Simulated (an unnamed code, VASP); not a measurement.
**Cross-check of K2BrF between VASP and the unnamed code**

One calculation is typed for both programs; each brings its own data sets and cutoff. How far apart do they land? The cell is invented: As first built, before any earlier steps moved the atoms: it takes the KCl structure with some of its atoms replaced by other elements, volume scaled by an estimate. It may not be a known or stable phase. The cell comes out of the VASP series on this material, whose earlier steps may have relaxed, scaled or displaced it; both programs get it as it stands.

Program: the unnamed code. Level of theory: plane waves, with VASP 6.6.1 beside it; relaxation of cell and atoms at PBE and elastic constants at PBE. Results are calculated unless marked as measured.

## 1. Starting point

Symmetry: R-3m, No. 166, trigonal system. Conventional cell: a = 4.265 Å, b = 4.265 Å, c = 21.326 Å, α = 90.00°, β = 90.00°, γ = 120.00°. Nearest to Br lie 6 K at 3.24 Å. K has 3 F at 2.85 Å and 3 Br at 3.24 Å nearest. Nearest to F lie 6 K at 2.85 Å. As first built, before any earlier steps moved the atoms: sites of the KCl structure (space group 225) filled with other elements, volume scaled by an estimate. Farther neighbours and most contacts between anions are not listed.

Structure file:

```cif
data_structure
_symmetry_space_group_name_H-M 'R-3m:H'
_symmetry_Int_Tables_number 166
_cell_length_a 4.2649
_cell_length_b 4.2649
_cell_length_c 21.3264
_cell_angle_alpha 90.000
_cell_angle_beta 90.000
_cell_angle_gamma 120.000
_cell_volume 335.94
loop_
_atom_site_label
_atom_site_type_symbol
_atom_site_symmetry_multiplicity
_atom_site_Wyckoff_symbol
_atom_site_fract_x
_atom_site_fract_y
_atom_site_fract_z
_atom_site_occupancy
Br1 Br 3 b 0.33333 0.66667 0.16667 1
K1 K 6 c 0.66667 0.33333 0.06765 1
F1 F 3 a 0.00000 0.00000 0.00000 1
```

## 2. The unnamed code: relaxation of cell and atoms, PBE

The unnamed code runs on its default PAW (the set named soft_2) files.

The relaxed volume is the usual yardstick between codes: its relative difference is about their pressure difference at one cell divided by the bulk modulus.

Contents of input.yaml:

```yaml
crystal:
  lattice:
    - [2.1324576736, 1.231175299, 7.1087864976]
    - [-2.1324576736, 1.231175299, 7.1087864976]
    - [0.0, -2.4623495975, 7.1087864962]
  atoms:
    - { symbol: Br, position: [0.5, 0.5, 0.5] }
    - { symbol: K, position: [0.7343167726, 0.7343167726, 0.7343167725] }
    - { symbol: K, position: [0.2656832274, 0.2656832274, 0.2656832275] }
    - { symbol: F, position: [0.0, 0.0, 0.0] }
hamiltonian:
  xc: pbe
  pseudopotentials: { kind: paw }
kpoints:
  mp_grid: { grid: [7, 7, 7] }
scf:
  occupations: { method: gaussian, width: 0.05 }
relax:
  f_tol: 0.01
  max_steps: 60
  cell: { stress_tol: 0.05 }
output:
  forces: true
  stress: true
  write_density: true
  write_potential: true
  elf: true
  volumetric_format: npy
```

Run with:

```bash
$ dft run input.yaml --threads 4 --pin off --max-ram 9216MiB --backend cpu --events-out ev --progress --plain --runs-dir out
```

Numbers of over 12 decimals in the logs are rounded to 6 here.

Log:

```text
basis.fft_grid_basis auto: the FFT boxes are laid along the combinations [[1, -1, 0], [0, 1, 0], [0, -1, 1]] of the cell's own vectors, 4.265, 7.523 and 4.265 Å long. The dense box has 30×54×30 points. Along the cell's own vectors, as sized, it would have 54×54×54, 3.24 times as many. Of the 12 symmetry operations that the crystal satisfies within crystal.symmetry.tolerance (time reversal apart; of a slab, those that [...]
Engine: dft, aarch64-unknown-linux-gnu
Pseudopotentials: kind: paw
Pseudopotential: Br, paw, valence charge 7, recommended cutoff 420 eV (normal), Br.paw
Pseudopotential: K, paw, valence charge 9, recommended cutoff 420 eV (normal), K.paw
Pseudopotential: F, paw, valence charge 7, recommended cutoff 420 eV (normal), F.paw
Functional definition: PBE
  parameter kappa = 0.804
  parameter beta = 0.066725
  exchange = pbe_x(kappa = kappa, mu = beta*pi^2/3)
  correlation = pbe_c(beta = beta)
Crystal: 4 atoms, lattice volume = 111.982 Å³
Basis set: ecut = 420 eV, 2165 PW (Γ), FFT grids on a1−a2, a2, −a2+a3, exchange–correlation on 60×108×60 points (8 copies of the dense FFT grid, shifted against one another)
Bands: 20, of which v1, the nominal top of the filled ones, is band 16 counted from 1 (15 counted from 0)
Symmetry: 12 space group operations
Space group: R-3m (ITA 166), of the structure as read, at distance tolerance 4.8e-5 Å
k-points: 44 of 343
Non-local potential: Br, projectors of the file, l = 0: 2, l = 1: 2, l = 2: 2
Non-local potential: K, projectors of the file, l = 0: 3, l = 1: 2, l = 2: 2
Non-local potential: F, projectors of the file, l = 0: 2, l = 1: 2, l = 2: 1
PAW form: soft (Blöchl's): semilocal exchange-correlation on the pseudo side does not see the compensation charge
PAW one-centre angular grid: Br, 110 points (default); XC on 64 Gauss nodes
PAW one-centre angular grid: K, 110 points (default); XC on 64 Gauss nodes
PAW one-centre angular grid: F, 110 points (default); XC on 64 Gauss nodes
Initial density: superposition of atomic densities (neutral atoms: chi_scale 0, normalization atom), corrected by the library's trained network
Initial wavefunctions: pseudopotential atomic-orbital guess
Functional: x = pbe(κ = 0.804, μ = 0.219515), c = pbe(β = 0.066725)
SCF iter   1: F=—  HF=-6673.039340 eV  |F-HF|=—  |Δ(HF+E_count)|=         —  Δρ=7.48e-4  dr2=1.88e-3  ethr=1.77e-3  ⟨swp⟩=7.5  Hψ=5028  notcnv=0
preconditioner: auto → Resta (q_TF=auto, 2.214 Å⁻¹)  ε∞=2.7  [insulator: Δε(μ)=4.094 eV  Ē_g=13.761 eV  σ=0.050 eV  W_gap=1.00  n_scr=22 (ndim 8)  ℏωp=17.9 eV  f_vac=0.095  D(μ)=0.00/eV (n_scr^D=0)  ε∞_Penn≈2.7]
SCF iter   2: F=—  HF=-6673.038413 eV  |F-HF|=—  |Δ(HF+E_count)|=   9.27e-4  Δρ=3.91e-4  dr2=3.77e-4  ethr=5.86e-6  ⟨swp⟩=2.1  Hψ=1858  notcnv=0
SCF iter   3: F=—  HF=-6673.038489 eV  |F-HF|=—  |Δ(HF+E_count)|=   7.55e-5  Δρ=2.09e-4  dr2=1.41e-4  ethr=1.18e-6  ⟨swp⟩=2.9  Hψ=1553  notcnv=0
SCF iter   4: F=—  HF=-6673.038523 eV  |F-HF|=—  |Δ(HF+E_count)|=   3.44e-5  Δρ=1.71e-4  dr2=2.84e-5  ethr=4.39e-7  ⟨swp⟩=2.1  Hψ=1448  notcnv=0
SCF iter   5: F=—  HF=-6673.038516 eV  |F-HF|=—  |Δ(HF+E_count)|=   7.60e-6  Δρ=3.63e-5  dr2=9.69e-7  ethr=8.86e-8  ⟨swp⟩=2.0  Hψ=1446  notcnv=0
SCF iter   6: F=-6673.038518 eV  HF=-6673.038518 eV  |F-HF|=1.18e-8  |Δ(HF+E_count)|=   2.05e-6  Δρ=5.26e-6  dr2=5.45e-8  ethr=3.13e-10  ⟨swp⟩=7.0  Hψ=6242  notcnv=0
SCF 1 converged in 6 iterations: F = -6673.038518 eV  dr2 = 5.45e-8
  greatest PAW one-centre occupation: 0.987 electrons in one spin orbital (limit 2), on the K atom at site 2 (counted from 0), in its partial waves of l = 0
relax step   1: F+E_penalty+E_count = -6673.03851767 eV  Δ(F+E_penalty+E_count) = +0.000e0 eV  max|allowed force component| = 1.469e-2 eV/Å  Δτ_max = 0.0000 Å  P = -0.115 GPa  Ω = 111.982 Å³  (6 SCF iters, dr2 threshold 1.00e-7 eV, accepted)
[...]
relax step   2: F+E_penalty+E_count = -6673.03926244 eV  Δ(F+E_penalty+E_count) = -7.448e-4 eV  max|allowed force component| = 5.814e-3 eV/Å  Δτ_max = 0.0057 Å  P = -0.033 GPa  Ω = 111.594 Å³  energy of the carried Pulay correction = +2.695e-4 eV  (6 SCF iters, dr2 threshold 6.77e-8 eV, accepted)
[...]
relax step   3: F+E_penalty+E_count = -6673.03962161 eV  Δ(F+E_penalty+E_count) = -3.592e-4 eV  max|allowed force component| = 5.504e-3 eV/Å  Δτ_max = 0.0035 Å  P = +0.029 GPa  Ω = 111.179 Å³  energy of the carried Pulay correction = +5.598e-4 eV  (6 SCF iters, dr2 threshold 8.55e-9 eV, accepted)
[...]
relax step   4: F+E_penalty+E_count = -6673.03916335 eV  Δ(F+E_penalty+E_count) = +4.583e-4 eV  max|allowed force component| = 5.458e-3 eV/Å  Δτ_max = 0.0000 Å  P = +0.020 GPa  Ω = 111.179 Å³  stress off target by 3.30e-2 GPa  SCF on the basis re-selected at this cell (its energy is not comparable with the rows above)  (5 SCF iters)
basis re-selected at this cell: Δ(F+E_penalty+E_count) = +4.583e-4 eV, ΔP = -0.010 GPa vs the last step (what re-selecting the basis moved, of the pressure what is left beyond the Pulay correction that the steps carried, after the strain that the cell walked since its last selection, with what the two solves' SCF thresholds leave and, on support functions, any second-order correction that the steps lacked; it is no m [...]
SCF converged after 5 iterations
Free energy (F): -6673.039163 eV
Harris-Foulkes:  -6673.039163 eV  (|F-HF|=2.73e-11)
Internal energy: -6673.039163 eV  (E = F + TS)
E sigma→0 (E₀):  -6673.039163 eV
Fermi energy:    3.956566 eV
--- Per-component energies (eV) ---
  E_band       = -269.259870
  E_kinetic    = 849.455979
  E_local      = -2096.932843  (includes V_loc(G=0)·N_el)
  E_nonlocal   = 168.739781
  E_hartree    = 741.261960
  E_xc         = -616.789231
  E_vxc        = -538.297692  (∫ρ·V_xc dr)
  E_paw        = -4010.317398  (= ΣΔE_a)
  E_vpaw       = -134.751080  (= ΣTr[D̂ρ^β])
  E_aug_tail   = 0.002041  (compensation charges beyond the density's cutoff)
  E_ewald      = -1708.459451
  E_smearing   = -0.000000  (= −TS)
  E_closure    = -0.000000  (closes the sum)
  Σ components = -6673.039163   (vs F -6673.039163, Δ=0.00e0)
--- Forces (eV/Å), atoms counted from 1 ---
  atom   1  Br     0.00000000     0.00000000     0.00000000
  atom   2  K     -0.00000000     0.00000000     0.00545765
  atom   3  K      0.00000000    -0.00000000    -0.00545765
  atom   4  F     -0.00000000     0.00000000     0.00000000
  max |Σ_I F_I| component: 5.78e-19 eV/Å
--- Stress (GPa, compression-positive) ---
        0.013347       0.000000       0.000000
        0.000000       0.013347       0.000000
        0.000000       0.000000       0.032988
  P = ⅓ Tr σ = 0.0199 GPa (0.199 kbar)
--- Band table (eV; the first three rows and the last of 44) ---
  k-point 0: bands = [... 12 lower, 0.2407, 1.1087, 1.9373, 1.9373, 5.9754, 8.7625, 9.2030, 9.9499]
  k-point 1: bands = [... 12 lower, 0.2436, 1.0932, 1.6242, 1.8778, 6.4066, 9.0551, 9.2284, 9.6904]
  k-point 2: bands = [... 12 lower, 0.2525, 1.0638, 1.1149, 1.7518, 7.3214, 8.7992, 9.1679, 10.0816]
  k-point 43: bands = [... 12 lower, 0.2487, 0.9200, 1.6475, 1.8692, 7.4011, 7.8949, 8.6801, 9.7564]
--- Relaxed structure (3 steps of the walk, 3 accepted, 1 SCFs on fresh bases) ---
  F+E_penalty+E_count = -6673.03916335 eV   max|allowed force component| = 5.458e-3 eV/Å   (the final SCF, on the basis selected at the relaxed cell)
  cell:  # Å, volume = 111.1785 Å³
    - [2.121658, 1.224940, 7.129834]
    - [-2.121658, 1.224940, 7.129834]
    - [0, -2.449880, 7.129834]
  atoms:
    - { symbol: Br, position: [0.5, 0.5, 0.500000] }
    - { symbol: K, position: [0.734419, 0.734419, 0.734419] }
    - { symbol: K, position: [0.265581, 0.265581, 0.265581] }
    - { symbol: F, position: [0, 0, 0] }
```

Run time: 11 s. Hardware: 4 threads of Arm Neoverse N1, shared host; peak memory 0.44 GiB.

## 3. VASP: relaxation of cell and atoms, PBE

The same cell, functional, mesh and smearing now go to VASP, with its own data sets and cutoff.

Lines of VASP's logs that name or quote its potential files are left out.

Contents of INCAR:

```
SYSTEM = K2BrF
PREC = Accurate
ENCUT = 520
EDIFF = 1E-06
NELM = 100
ISMEAR = 0
SIGMA = 0.05
LREAL = .FALSE.
ALGO = Normal
GGA = PE
NBANDS = 22
LORBIT = 11
LWAVE = .FALSE.
LCHARG = .FALSE.
KPAR = 2
IBRION = 2
NSW = 60
ISIF = 3
EDIFFG = -0.01
```

Contents of POSCAR:

```
K2BrF
1.0
    2.1324576736      1.2311752990      7.1087864976
   -2.1324576736      1.2311752990      7.1087864976
    0.0000000000     -2.4623495975      7.1087864962
Br K F
1 2 1
Direct
    0.5000000000      0.5000000000      0.5000000000
    0.7343167726      0.7343167726      0.7343167725
    0.2656832274      0.2656832274      0.2656832275
    0.0000000000      0.0000000000      0.0000000000
```

Contents of KPOINTS:

```
Automatic mesh
0
Gamma
7 7 7
0 0 0
```

The projector-augmented-wave data sets are Br, K_sv and F (PBE family, release 64).

Run with:

```bash
$ mpirun -np 2 vasp_std
```

Log:

```text
[banner, memory and clock lines left out]
running    2 mpi-ranks, on    1 nodes
 distrk:  each k-point on    1 cores,    2 groups
 distr:  one band on    1 cores,    1 groups

 POSCAR found type information on POSCAR BrK F
 POSCAR found :  3 types and       4 ions
 LDA part: xc-table for (Slater+PW92), standard interpolation
 POSCAR, INCAR and KPOINTS ok, starting setup
 FFT: planning ... GRIDC
 FFT: planning ... GRID_SOFT
 FFT: planning ... GRID
 WAVECAR not read
 entering main loop
       N       E                     dE             d eps       ncg     rms          rms(c)
DAV:   1     0.236185399869E+03    0.23619E+03   -0.14564E+04  1936   0.129E+03
DAV:   2     0.146838450611E+01   -0.23472E+03   -0.22309E+03  2452   0.346E+02
DAV:   3    -0.154786469433E+02   -0.16947E+02   -0.16873E+02  3162   0.803E+01
DAV:   4    -0.158349111484E+02   -0.35626E+00   -0.35545E+00  2742   0.113E+01
DAV:   5    -0.158479438720E+02   -0.13033E-01   -0.13032E-01  2834   0.156E+00    0.700E+00
DAV:   6    -0.143161063670E+02    0.15318E+01   -0.58264E+00  2290   0.112E+01    0.391E+00
DAV:   7    -0.142632589523E+02    0.52847E-01   -0.29602E-01  2718   0.286E+00    0.265E+00
DAV:   8    -0.142524743774E+02    0.10785E-01   -0.11306E-01  2302   0.246E+00    0.305E-01
DAV:   9    -0.142561224959E+02   -0.36481E-02   -0.15896E-02  2762   0.689E-01    0.165E-01
DAV:  10    -0.142574068889E+02   -0.12844E-02   -0.19849E-03  2382   0.303E-01    0.841E-02
DAV:  11    -0.142581262002E+02   -0.71931E-03   -0.10728E-03  2242   0.197E-01    0.228E-02
DAV:  12    -0.142581242220E+02    0.19782E-05   -0.57944E-05  2442   0.442E-02    0.108E-02
DAV:  13    -0.142581287473E+02   -0.45252E-05   -0.73609E-06  2364   0.193E-02    0.468E-03
DAV:  14    -0.142581290483E+02   -0.30100E-06   -0.33944E-06  2052   0.118E-02
   1 F= -.14258129E+02 E0= -.14258129E+02  d E =-.142581E+02
[...]
2 F= -.14258387E+02 E0= -.14258387E+02  d E =-.258139E-03
[...]
3 F= -.14258555E+02 E0= -.14258555E+02  d E =-.426349E-03
[...]
4 F= -.14258633E+02 E0= -.14258633E+02  d E =-.777189E-04
 ZBRENT: can't locate minimum, use default step
 trial-energy change:   -0.000078  1 .order   -0.000079   -0.000089   -0.000068
 step:   5.2343(harm=  5.6731)  dis= 0.00166  next Energy=   -14.258748 (dE=-0.193E-03)
 bond charge predicted
       N       E                     dE             d eps       ncg     rms          rms(c)
DAV:   1    -0.142604105410E+02   -0.17766E-02   -0.14818E-01  1948   0.277E+00    0.287E-01
DAV:   2    -0.142592272453E+02    0.11833E-02   -0.24047E-03  2428   0.379E-01    0.151E-01
DAV:   3    -0.142587549493E+02    0.47230E-03   -0.55776E-04  2404   0.196E-01    0.576E-02
DAV:   4    -0.142587302218E+02    0.24728E-04   -0.82447E-05  2774   0.626E-02    0.273E-02
DAV:   5    -0.142587288521E+02    0.13698E-05   -0.91635E-06  2734   0.226E-02    0.388E-03
DAV:   6    -0.142587287705E+02    0.81564E-07   -0.71655E-07  1724   0.709E-03
   5 F= -.14258729E+02 E0= -.14258729E+02  d E =-.173373E-03
 curvature:  -3.35 expect dE=-0.666E-05 dE for cont linesearch -0.274E-06
 trial: gam= 0.07761 g(F)=  0.163E-05 g(S)=  0.355E-06 ort =-0.258E-05 (trialstep = 0.209E+01)
 search vector abs. value=  0.208E-05
 reached required accuracy - stopping structural energy minimisation
```

Parts of OUTCAR (step 3):

```text
ion  position               nearest neighbor table
   1  0.500  0.500  0.500-   3 3.24   2 3.24   3 3.24   3 3.24   2 3.24   2 3.24
   2  0.734  0.734  0.734-   4 2.85   4 2.85   4 2.85   1 3.24   1 3.24   1 3.24   3 3.79   3 3.79
                             3 3.79
   3  0.266  0.266  0.266-   4 2.85   4 2.85   4 2.85   1 3.24   1 3.24   1 3.24   2 3.79   2 3.79
                             2 3.79
   4  0.000  0.000  0.000-   2 2.85   3 2.85   2 2.85   2 2.85   3 2.85   3 2.85

  LATTYP: Found a trigonal (rhomboedric) cell.
 ALAT       =     7.5231651461
 COS(alpha) =     0.8393097064

 Subroutine GETGRP returns: Found 12 space group operations
 (whereof 12 operations were pure point group operations)

The static configuration has the point symmetry D_3d.

 Found     44 irreducible k-points:

   k-points           NKPTS =     44   k-points in BZ     NKDIM =     44   number of bands    NBANDS=     22

   dimension x,y,z NGX =    56 NGY =   56 NGZ =   56
   dimension x,y,z NGXF=   112 NGYF=  112 NGZF=  112

   ENCUT  =  520.0 eV  38.22 Ry    6.18 a.u.  13.99 13.99 13.99*2*pi/ulx,y,z

   NELECT =      32.0000    total number of electrons

 k-points in reciprocal lattice and weights: Automatic mesh
   0.00000000  0.00000000  0.00000000       0.003
   0.14285714  0.00000000 -0.00000000       0.017
   0.28571429 -0.00000000  0.00000000       0.017
   0.42857143  0.00000000  0.00000000       0.017
   0.14285714  0.14285714 -0.00000000       0.017
   0.28571429  0.14285714 -0.00000000       0.035
   0.42857143  0.14285714  0.00000000       0.035
  -0.42857143  0.14285714  0.00000000       0.035
  -0.28571429  0.14285714  0.00000000       0.035
[...]
0.42857143  0.42857143  0.42857143       0.006
  -0.42857143  0.42857143  0.42857143       0.017

 average (electrostatic) potential at core
       1 -64.5517       2 -36.7465       3 -36.7465       4 -77.9557

 E-fermi :  -1.1415

 k-point     1 :       0.0000    0.0000    0.0000
  band No.  band energies     occupation
    ...
     12      -3.0379      2.00000
     13      -3.0379      2.00000
     14      -2.1816      2.00000
     15      -1.3526      2.00000
     16      -1.3526      2.00000
     17       2.6748      0.00000
     18       5.4685      0.00000
     19       5.9044      0.00000
     20       6.6663      0.00000
     21       6.6663      0.00000
    ...

 k-point     2 :       0.1429    0.0000   -0.0000
  band No.  band energies     occupation
    ...
     12      -3.0630      2.00000
     13      -3.0352      2.00000
     14      -2.1972      2.00000
     15      -1.6656      2.00000
     16      -1.4120      2.00000
     17       3.1059      0.00000
     18       5.7609      0.00000
     19       5.9322      0.00000
     20       6.4027      0.00000
     21       6.9738      0.00000
    ...

 k-point     3 :       0.2857   -0.0000    0.0000
  band No.  band energies     occupation
    ...
     12      -3.0299      2.00000
     13      -3.0281      2.00000
     14      -2.2262      2.00000
     15      -2.1758      2.00000
     16      -1.5379      2.00000
     17       4.0216      0.00000
     18       5.5058      0.00000
     19       5.8748      0.00000
     20       6.7899      0.00000
     21       7.2546      0.00000
    ...

  Total        0.0011148      0.0011148     -0.0051906      0.0000000     -0.0000000      0.0000000
  in kB        0.0160336      0.0160336     -0.0746533      0.0000000     -0.0000000      0.0000000
  external PRESSURE =      -0.0141954 kB  Pullay stress =       0.0000000 kB

  energy-cutoff  :      520.00
  volume of cell :      111.40
      direct lattice vectors                 reciprocal lattice vectors
     2.122131202  1.225213308  7.140738206     0.235612199  0.136030772  0.046680508
    -2.122131202  1.225213308  7.140738206    -0.235612199  0.136030772  0.046680508
     0.000000000 -2.450425616  7.140738204     0.000000000 -0.272061544  0.046680527

 POSITION                                       TOTAL-FORCE (eV/Angst)
 -----------------------------------------------------------------------------------
      0.00000      0.00000     10.71111         0.000000      0.000000      0.000000
      0.00000      0.00000     15.73424         0.000000      0.000000      0.004116
      0.00000      0.00000      5.68798         0.000000     -0.000000     -0.004116
     -0.00000      0.00000      0.00000         0.000000      0.000000      0.000000
 -----------------------------------------------------------------------------------
    total drift:                                0.000000      0.000000     -0.000000

  FREE ENERGIE OF THE ION-ELECTRON SYSTEM (eV)
  ---------------------------------------------------
  free  energy   TOTEN  =       -14.2587287705 eV

  energy  without entropy=      -14.2587287705  energy(sigma->0) =      -14.25872877

 reached required accuracy - stopping structural energy minimisation

 total charge
# of ion       s       p       d       tot
------------------------------------------
    1        1.600   3.314   0.001   4.915
    2        1.957   5.581   0.025   7.564
    3        1.957   5.581   0.025   7.564
    4        1.729   4.327   0.000   6.056
--------------------------------------------------
tot          7.243  18.804   0.052  26.099

[... 3 further parts left out ...]
```

## 4. Differences

Known differences besides the PAW data sets themselves: both relaxations stop at a tolerance, which leaves soft axes loose, and VASP keeps its plane-wave basis; the cutoff is 420 eV in the unnamed code and 520 eV in VASP; VASP leaves aspherical gradient terms in its spheres out (LASPH is not set), the unnamed code keeps them; the unnamed code adds a Pulay correction to the stress that steers its cell, VASP none. Total energies have different zeros and are not compared.

The two programs side by side:

| quantity | unnamed code | VASP | difference |
| --- | --- | --- | --- |
| volume (Å³) | 111.18 | 111.40 | -0.20 % |
| edge a after relaxation, in the typed setting (Å) | 7.539 | 7.550 | -0.14 % |

The walks stopped with 0.02 GPa left in the unnamed code and 0.00 GPa in VASP; each walk ends within a tolerance, so the volume difference is uncertain by about these residues over the bulk modulus, most in soft cells.

[end of part 1 of 2]

[Lines on the potential files, build, host, timing and source positions are cut from VASP's logs without a mark.]

[Logs are printed without paths, hosts, clocks, repeated set-up lines and the standing remarks that a program may print on its own settings, such as how far it seeks lower states.]

[Hosts, paths, dates, database ids (printed as entryN), source tags and the programs' standing remarks are cut or masked in the printed files.]
